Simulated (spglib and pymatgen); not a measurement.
Simulated powder pattern, Fe Kα, λ = 1.93735 Å (kinematic, ideal powder, no thermal factors, no anomalous dispersion; the 14 strongest lines at most, above 1 %, up to 2θ = 90°):

```
2θ (°)  I/Imax (%)
------  ----------
21.48          5.5
39.79          100
39.81          5.5
43.77           13
45.68           38
49.26           51
51.01           31
60.64          3.4
69.42           12
72.23          9.4
72.26           20
77.74           21
81.78           25
85.82          6.2
```

Problem. Which structure gives this pattern?
(A) TlI, Cmcm (No. 63), a = 4.6755 Å, b = 13.0882 Å, c = 5.2437 Å, α = β = γ = 90.00°
(B) TlI, Pm-3m (No. 221), a = b = c = 4.2382 Å, α = β = γ = 90.00°
(C) Tl2Au, I4/mcm (No. 140), a = b = 7.3499 Å, c = 5.6907 Å, α = β = γ = 90.00°
(D) TlCl, Fm-3m (No. 225), a = b = c = 6.4391 Å, α = β = γ = 90.00°

Solution. C, Tl2Au, I4/mcm (No. 140), a = b = 7.3499 Å, c = 5.6907 Å, α = β = γ = 90.00°

Other candidates: TlCl, DFT-relaxed, Materials Project mp-569639; TlI, DFT-relaxed, Materials Project mp-22858; TlI, DFT-relaxed, Materials Project mp-23197.

The structure is the DFT-relaxed one (GGA, GGA+U or r2SCAN) of Materials Project entry mp-30571. Analysis: spglib and pymatgen, 0.01 Å.
